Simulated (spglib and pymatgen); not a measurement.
```yaml
crystal:
  lattice:
    - [3.14617, 0.00000, 0.00000]
    - [-1.57308, 2.72466, 0.00000]
    - [0.00000, 0.00000, 10.12160]
  atoms:
    - { symbol: Li, position: [0.66667, 0.33333, 0.50000] }
    - { symbol: Mg, position: [0.66667, 0.33333, 0.00000] }
    - { symbol: Mg, position: [0.00000, 0.00000, 0.74257] }
    - { symbol: Mg, position: [0.00000, 0.00000, 0.25743] }
```

**Question.** Give it as an XYZ file.

**Answer.** 
```xyz
4
Lattice="3.1462 0.0000 0.0000 -1.5731 2.7247 0.0000 0.0000 0.0000 10.1216" Properties=species:S:1:pos:R:3 pbc="T T T"
Li     1.5731     0.9082     5.0608
Mg     1.5731     0.9082     0.0000
Mg     0.0000     0.0000     7.5160
Mg     0.0000     0.0000     2.6056
```

Structure: Materials Project mp-1094665, relaxed with DFT. Analysis: spglib and pymatgen, 0.01 Å.
